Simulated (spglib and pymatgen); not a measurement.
Space group Fm-3m (No. 225); a = b = c = 7.787 Å, α = β = γ = 90.00°

```
atom  site  symmetry       x       y       z
----  ----  --------  ------  ------  ------
Sr      8c      -43m  0.2500  0.2500  0.2500
Ti      4b      m-3m  0.5000  0.5000  0.5000
Mn      4a      m-3m  0.0000  0.0000  0.0000
O      24e      4m.m  0.0000  0.0000  0.2475
```

Problem. Expand the sites to the full conventional cell.

Solution. 40 atoms, in fractional coordinates:

| atom | x | y | z |
|---|---|---|---|
| Sr | 0.2500 | 0.2500 | 0.2500 |
| Sr | 0.2500 | 0.2500 | 0.7500 |
| Sr | 0.2500 | 0.7500 | 0.2500 |
| Sr | 0.2500 | 0.7500 | 0.7500 |
| Sr | 0.7500 | 0.2500 | 0.2500 |
| Sr | 0.7500 | 0.2500 | 0.7500 |
| Sr | 0.7500 | 0.7500 | 0.2500 |
| Sr | 0.7500 | 0.7500 | 0.7500 |
| Ti | 0.0000 | 0.0000 | 0.5000 |
| Ti | 0.0000 | 0.5000 | 0.0000 |
| Ti | 0.5000 | 0.0000 | 0.0000 |
| Ti | 0.5000 | 0.5000 | 0.5000 |
| Mn | 0.0000 | 0.0000 | 0.0000 |
| Mn | 0.0000 | 0.5000 | 0.5000 |
| Mn | 0.5000 | 0.0000 | 0.5000 |
| Mn | 0.5000 | 0.5000 | 0.0000 |
| O | 0.0000 | 0.0000 | 0.2475 |
| O | 0.0000 | 0.0000 | 0.7525 |
| O | 0.0000 | 0.2475 | 0.0000 |
| O | 0.0000 | 0.2525 | 0.5000 |
| O | 0.0000 | 0.5000 | 0.2525 |
| O | 0.0000 | 0.5000 | 0.7475 |
| O | 0.0000 | 0.7475 | 0.5000 |
| O | 0.0000 | 0.7525 | 0.0000 |
| O | 0.2475 | 0.0000 | 0.0000 |
| O | 0.2475 | 0.5000 | 0.5000 |
| O | 0.2525 | 0.0000 | 0.5000 |
| O | 0.2525 | 0.5000 | 0.0000 |
| O | 0.5000 | 0.0000 | 0.2525 |
| O | 0.5000 | 0.0000 | 0.7475 |
| O | 0.5000 | 0.2475 | 0.5000 |
| O | 0.5000 | 0.2525 | 0.0000 |
| O | 0.5000 | 0.5000 | 0.2475 |
| O | 0.5000 | 0.5000 | 0.7525 |
| O | 0.5000 | 0.7475 | 0.0000 |
| O | 0.5000 | 0.7525 | 0.5000 |
| O | 0.7475 | 0.0000 | 0.5000 |
| O | 0.7475 | 0.5000 | 0.0000 |
| O | 0.7525 | 0.0000 | 0.0000 |
| O | 0.7525 | 0.5000 | 0.5000 |

The structure is the DFT-relaxed one (GGA, GGA+U or r2SCAN) of Materials Project entry mp-1218686. (spglib and pymatgen; tolerance 0.01 Å.)
